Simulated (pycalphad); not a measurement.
# Effect of Al content in Ti-Al

Source of the numbers: pycalphad with the COST 507 light-alloy database (1999); pressure 1 atm. The database dates from 1999; later assessments differ in places, in temperatures and in the compounds included. Amounts are mole fractions of atoms. Diffusion is slow at the low end, where real alloys seldom reach equilibrium.

| alloy | liquidus (°C) | first solid | solidus (°C) | phases at 477 °C |
|---|---|---|---|---|
| Ti-0.53Al (at.%) | 1670 | BCC_A2 | 1669 | HCP_A3 1.00 |
| Ti-1.05Al (at.%) | 1671 | BCC_A2 | 1671 | HCP_A3 1.00 |
| Ti-3.15Al (at.%) | ___ | BCC_A2 | ___ | HCP_A3 1.00 |
| Ti-4.2Al (at.%) | 1683 | BCC_A2 | 1681 | HCP_A3 1.00 |

**Question.** Some entries are withheld; supply them.

**Answer.** 
- Ti-3.15Al (at.%), liquidus (°C): 1679
- Ti-3.15Al (at.%), solidus (°C): 1677

BCC_A2 is bcc; HCP_A3 is hcp.
